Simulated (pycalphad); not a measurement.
Computed with pycalphad from the COST 507 light-alloy database (1999), at 1 atm. The data set is of 1999 and partly superseded. Kinetics are ignored, which matters at the lower temperatures.

**Ti-0.23Al (at.%): equilibrium cooling sequence**

```json
[
 {"T (°C)": "1668.6", "phases above": "liquid", "phases below": "bcc + liquid"},
 {"T (°C)": "1668.5", "phases above": "bcc + liquid", "phases below": "bcc"},
 {"T (°C)": "885.6", "phases above": "bcc", "phases below": "bcc + hcp"},
 {"T (°C)": "884.2", "phases above": "bcc + hcp", "phases below": "hcp"}
]
```

Changes were sought between steps of 75 K, so a narrower field can be missed.
